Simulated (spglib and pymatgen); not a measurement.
```
CELL_PARAMETERS angstrom
      7.33614     0.00000     0.00000
      0.00000     7.33614     0.00000
      0.00000     0.00000     3.74589
ATOMIC_POSITIONS crystal
  Y  0.17526 0.67526 0.50000
  Y  0.82474 0.32474 0.50000
  Y  0.32474 0.17526 0.50000
  Y  0.67526 0.82474 0.50000
  Mg 0.50000 0.50000 0.00000
  Mg 0.00000 0.00000 0.00000
  Ni 0.88348 0.61652 0.00000
  Ni 0.11652 0.38348 0.00000
  Ni 0.38348 0.88348 0.00000
  Ni 0.61652 0.11652 0.00000
```

Compute the reciprocal basis b1, b2, b3 (a_i·b_j = 2π δ_ij).

rows in 1/Å:
```
0.8565  0.0000  0.0000
0.0000  0.8565  0.0000
0.0000  0.0000  1.6774
```

Zone volume 1.230 Å⁻³.

How many irreducible k-points remain of a Γ-centred 3×3×6 mesh, with time reversal?

12 of 54.

Coordinates from mp-754185 of the Materials Project (computed, not measured). By spglib and pymatgen, symprec 0.01 Å.
